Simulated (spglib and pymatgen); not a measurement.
**NbCo2: a form to analyse**

Here is the system:

```
CELL_PARAMETERS angstrom
      4.80167     0.00000     0.00000
     -2.40083     4.15837     0.00000
      0.00000     0.00000    15.80282
ATOMIC_POSITIONS crystal
  Nb 0.00000 0.00000 0.90610
  Nb 0.00000 0.00000 0.09390
  Nb 0.00000 0.00000 0.40610
  Nb 0.00000 0.00000 0.59390
  Nb 0.66667 0.33333 0.15622
  Nb 0.33333 0.66667 0.84378
  Nb 0.33333 0.66667 0.65622
  Nb 0.66667 0.33333 0.34378
  Co 0.66667 0.33333 0.87631
  Co 0.33333 0.66667 0.12369
  Co 0.33333 0.66667 0.37631
  Co 0.66667 0.33333 0.62369
  Co 0.50000 0.00000 0.00000
  Co 0.50000 0.50000 0.50000
  Co 0.00000 0.50000 0.00000
  Co 0.50000 0.00000 0.50000
  Co 0.50000 0.50000 0.00000
  Co 0.00000 0.50000 0.50000
  Co 0.83486 0.66971 0.75000
  Co 0.16514 0.33029 0.25000
  Co 0.16514 0.83486 0.25000
  Co 0.83486 0.16514 0.75000
  Co 0.33029 0.16514 0.75000
  Co 0.66971 0.83486 0.25000
```

Reduce this cell to its standard setting and name the space group.

Hexagonal, point group 6/mmm, Pearson symbol hP24; the primitive cell holds 24 atoms. Sites, in one of the equivalent choices of origin:

Space group P6₃/mmc (No. 194); a = b = 4.8017 Å, c = 15.8028 Å, α = β = 90.00°, γ = 120.00°

```json
[
 {"atom": "Nb", "site": "4e", "symmetry": "3m.", "x": "0.0000", "y": "0.0000", "z": "0.0939"},
 {"atom": "Nb", "site": "4f", "symmetry": "3m.", "x": "0.6667", "y": "0.3333", "z": "0.1562"},
 {"atom": "Co", "site": "4f", "symmetry": "3m.", "x": "0.3333", "y": "0.6667", "z": "0.1237"},
 {"atom": "Co", "site": "6g", "symmetry": ".2/m.", "x": "0.5000", "y": "0.5000", "z": "0.5000"},
 {"atom": "Co", "site": "6h", "symmetry": "mm2", "x": "0.1651", "y": "0.3303", "z": "0.2500"}
]
```

The structure is the DFT-relaxed one (GGA, GGA+U or r2SCAN) of Materials Project entry mp-1191009. Analysis: spglib and pymatgen, 0.01 Å.
